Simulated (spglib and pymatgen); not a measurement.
Space group R-3m, hexagonal axes (No. 166); a = 4.1568 Å, b = 4.1568 Å, c = 23.6405 Å, α = 90.00°, β = 90.00°, γ = 120.00°

| atom | site | symmetry | x | y | z |
|---|---|---|---|---|---|
| Sr | 3a | -3m | 0.0000 | 0.0000 | 0.0000 |
| Cu | 6c | 3m | 0.0000 | 0.0000 | 0.4408 |
| Cu | 6c | 3m | 0.0000 | 0.0000 | 0.1450 |
| As | 6c | 3m | 0.0000 | 0.0000 | 0.2476 |

### Question
Do the factor-group analysis of the Γ-point phonons.

### Answer
Point group -3m, 7 atoms in the primitive cell, 21 modes. Γ = 3A1g + 3Eg + 4A2u + 4Eu. Acoustic: A2u + Eu. IR active: 3A2u + 3Eu. Raman active: 3A1g + 3Eg. Silent: none. (Labels as in phonopy's character tables, standard setting.)

Structure: Materials Project mp-10441, relaxed with DFT. Worked out with spglib and pymatgen to 0.01 Å.
